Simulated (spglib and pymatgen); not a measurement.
**K4GaAu8: a form to analyse**

```
CELL_PARAMETERS angstrom
     10.51353    -2.84018     0.00000
     10.51353     2.84018     0.00000
     -1.37819     0.00000    10.96380
ATOMIC_POSITIONS crystal
  K  0.51450 0.51450 0.83370
  K  0.48550 0.48550 0.16630
  K  0.71550 0.71550 0.89760
  K  0.28450 0.28450 0.10240
  K  0.77570 0.77570 0.59280
  K  0.22430 0.22430 0.40720
  K  0.95390 0.95390 0.65680
  K  0.04610 0.04610 0.34320
  Ga 0.32610 0.32610 0.76250
  Ga 0.67390 0.67390 0.23750
  Au 0.20920 0.20920 0.73250
  Au 0.79080 0.79080 0.26750
  Au 0.37590 0.37590 0.57330
  Au 0.62410 0.62410 0.42670
  Au 0.50000 0.50000 0.50000
  Au 0.00000 0.00000 0.00000
  Au 0.90050 0.90050 0.14770
  Au 0.09950 0.09950 0.85230
  Au 0.14780 0.64780 0.36750
  Au 0.85220 0.35220 0.63250
  Au 0.35220 0.85220 0.63250
  Au 0.64780 0.14780 0.36750
  Au 0.87920 0.35620 0.07900
  Au 0.12080 0.64380 0.92100
  Au 0.64380 0.12080 0.92100
  Au 0.35620 0.87920 0.07900
```

Problem. Write the same structure as an XYZ file.

Solution. 
```xyz
26
Lattice="10.5135 -2.8402 0.0000 10.5135 2.8402 0.0000 -1.3782 0.0000 10.9638" Properties=species:S:1:pos:R:3 pbc="T T T"
K      9.6694     0.0000     9.1405
K      9.9794     0.0000     1.8233
K     13.8078     0.0000     9.8411
K      5.8411     0.0000     1.1227
K     15.4937     0.0000     6.4993
K      4.1552     0.0000     4.4645
K     19.1525     0.0000     7.2010
K      0.4964     0.0000     3.7628
Ga     5.8061     0.0000     8.3599
Ga    13.8428     0.0000     2.6039
Au     3.3893     0.0000     8.0310
Au    16.2595     0.0000     2.9328
Au     7.1140     0.0000     6.2855
Au    12.5349     0.0000     4.6783
Au     9.8244     0.0000     5.4819
Au     0.0000     0.0000     0.0000
Au    18.7313     0.0000     1.6194
Au     0.9176     0.0000     9.3444
Au     7.8581     1.4201     4.0292
Au    11.7908    -1.4201     6.9346
Au    11.7908     1.4201     6.9346
Au     7.8581    -1.4201     4.0292
Au    12.8795    -1.4854     0.8661
Au     6.7693     1.4854    10.0977
Au     6.7693    -1.4854    10.0977
Au    12.8795     1.4854     0.8661
```

The structure is the DFT-relaxed one (GGA, GGA+U or r2SCAN) of Materials Project entry mp-31484. Analysis: spglib and pymatgen, 0.01 Å.
